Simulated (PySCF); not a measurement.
Gas-phase reaction: Si3O3 + 6 Cl → 3 SiOCl2

Energies from PySCF (xtb for GFN2), thermal terms from the rigid-rotor harmonic-oscillator model, ideal gas at 1 bar. † marks an energy on the PBE0/def2-TZVP geometry and frequencies; other levels use their own. 6-31G* has spherical d functions here. Open shells (unrestricted): Cl (multiplicity 2, electronic degeneracy 6); the rest are closed-shell singlets. GFN2 has no spin-polarisation term. Spin-orbit splitting is ignored; it lowers the true energy and changes the entropy of Cl. B3LYP is the form with VWN-RPA correlation. Si3O3, SiOCl2: computed as isolated molecules; such fragments, hydroxides, amides, oligomers or adducts are transient or little studied in the gas. The harmonic model lacks anharmonicity and excited electronic states, which grow with temperature; levels with a mode under 35 cm⁻¹ are left out. Soft modes under 120 cm⁻¹ make the harmonic entropy rough for Si3O3.

ΔH° and ΔS° at 298 K: B3LYP/6-31G* -1179 kJ, -431 J/K; B3LYP/def2-TZVP† -1269 kJ, -435 J/K; GFN2-xTB -1601 kJ, -424 J/K.

Q: With the heat capacities included, give log10 K (1 bar) at 500, 600, 1400, 2000, 2500 K from B3LYP/6-31G*, B3LYP/def2-TZVP†, GFN2-xTB.

A: 
```
T (K)  B3LYP/6-31G*  B3LYP/def2-TZVP†  GFN2-xTB
-----  ------------  ----------------  --------
500           100.5             109.7     145.0
600            79.9              87.5     117.0
1400           20.7              23.9      36.9
2000            7.3               9.5      18.7
2500            1.1               2.7      10.2
```
